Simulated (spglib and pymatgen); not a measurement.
BaAu2: one structure

```
BaAu2
1.0
    4.86043     0.00000     0.00000
   -2.43022     4.20926     0.00000
    0.00000     0.00000     4.21406
Ba Au
1 2
Cartesian
  0.00000   0.00000   0.00000
  2.43022   1.40309   2.10703
  0.00000   2.80617   2.10703
```

Problem. Give the reciprocal lattice vectors (with 2π) and the volume of the Brillouin zone.

Solution. rows in 1/Å:
```
1.2927  0.7464  0.0000
0.0000  1.4927  0.0000
0.0000  0.0000  1.4910
```

Zone volume 2.877 Å⁻³.

Problem. Reduce the Γ-centred 5×5×5 Monkhorst–Pack mesh by symmetry and time reversal: how many points are left?

Solution. 15 of 125.

Problem. Which high-symmetry points and path would a band plot use?

Solution. One answer among several that fit: the path of Hinuma et al. (seekpath, lattice type hP2): Γ–M, M–K, K–Γ, Γ–A, A–L, L–H, H–A, L–M, H–K.

```tsv
point	k1	k2	k3
Γ	0.0000	0.0000	0.0000
M	0.5000	0.0000	0.0000
K	0.3333	0.3333	0.0000
A	0.0000	0.0000	0.5000
L	0.5000	0.0000	0.5000
H	0.3333	0.3333	0.5000
```

Coordinates from mp-30363 of the Materials Project (computed, not measured). By spglib and pymatgen, symprec 0.01 Å.
